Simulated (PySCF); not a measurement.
Gas-phase reaction: 4 SiH₂Br₂ + 2 H → 4 Br₂ + i-Si₄H₁₀

Method: PySCF energies plus ideal-gas RRHO corrections (1 bar). † marks an energy on the PBE0/def2-TZVP geometry and frequencies; other levels use their own. MP2 freezes the core. 6-31G* has spherical d functions here. Open shells (unrestricted): H (multiplicity 2); the rest are closed-shell singlets. B3LYP is the form with VWN-RPA correlation. Br: all electrons, no relativistic terms. MP2 isn't extrapolated to the basis-set limit.

MP2/def2-TZVPP† gives ΔH°(298 K) = 729 kJ.

Task: What do MP2/def2-SVP†, BLYP/def2-TZVP†, B3LYP/6-31G* give?

Result: MP2/def2-SVP†: 713 kJ; BLYP/def2-TZVP†: 496 kJ; B3LYP/6-31G*: 515 kJ. For scale, ΔH°(298 K) is 729 kJ at this level, 627 kJ at ωB97M-V/def2-TZVP†, and runs from 496 to 776 kJ over the 17 levels computed.
